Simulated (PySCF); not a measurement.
CH2ClFOSi.

```xyz
7

O      2.4636    -0.6886    -0.0531
C      1.5545    -0.0555    -0.5372
Si    -0.2635    -0.4758    -0.0838
F     -1.1444    -0.5258    -1.4449
Cl    -0.9664     1.0703     1.0843
H      1.7568     0.8070    -1.2326
H     -0.3743    -1.7665     0.6243
```

Coordinates come from a B3LYP-D3(BJ)/def2-SVP optimisation. The structure was generated by enumeration; whether it is a known compound was not checked. The values are those of a single conformer.

Level of theory: KT2/pcSseg-1 (PySCF). Non-relativistic, no solvent.

Computed absolute GIAO shielding of each atom: isotropic value and principal components (ppm):
```tsv
atom	σ(iso)	σ11	σ22	σ33	span
O1	-492.0	-1366.0	-512.4	402.3	1768.2
C2	-30.7	-110.8	-63.2	81.9	192.6
Si3	382.9	325.6	374.3	448.7	123.1
F4	319.4	258.6	334.9	364.7	106.1
Cl5	869.8	675.9	948.6	984.9	309.0
H6	20.2	15.9	20.5	24.1	8.2
H7	26.1	22.7	23.9	31.7	9.0
```
